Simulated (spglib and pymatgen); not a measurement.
Space group P4/nmm, origin choice 1 (No. 129); a = b = 4.4468 Å, c = 10.6428 Å, α = β = γ = 90.00°

```
atom  site  symmetry       x       y       z
----  ----  --------  ------  ------  ------
Pr      2c       4mm  0.0000  0.5000  0.2397
Cu      2a      -4m2  0.0000  0.0000  0.0000
Cu      2c       4mm  0.5000  0.0000  0.3639
Sn      2b      -4m2  0.5000  0.5000  0.5000
Sn      2c       4mm  0.5000  0.0000  0.1260
```

**Question.** Expand the sites to the full conventional cell.

**Answer.** 10 atoms, in fractional coordinates:

| atom | x | y | z |
|---|---|---|---|
| Pr | 0.0000 | 0.5000 | 0.2397 |
| Pr | 0.5000 | 0.0000 | 0.7603 |
| Cu | 0.0000 | 0.0000 | 0.0000 |
| Cu | 0.5000 | 0.5000 | 0.0000 |
| Cu | 0.0000 | 0.5000 | 0.6361 |
| Cu | 0.5000 | 0.0000 | 0.3639 |
| Sn | 0.0000 | 0.0000 | 0.5000 |
| Sn | 0.5000 | 0.5000 | 0.5000 |
| Sn | 0.0000 | 0.5000 | 0.8740 |
| Sn | 0.5000 | 0.0000 | 0.1260 |

Structure: Materials Project mp-1095111, relaxed with DFT. Analysis: spglib and pymatgen, 0.01 Å.
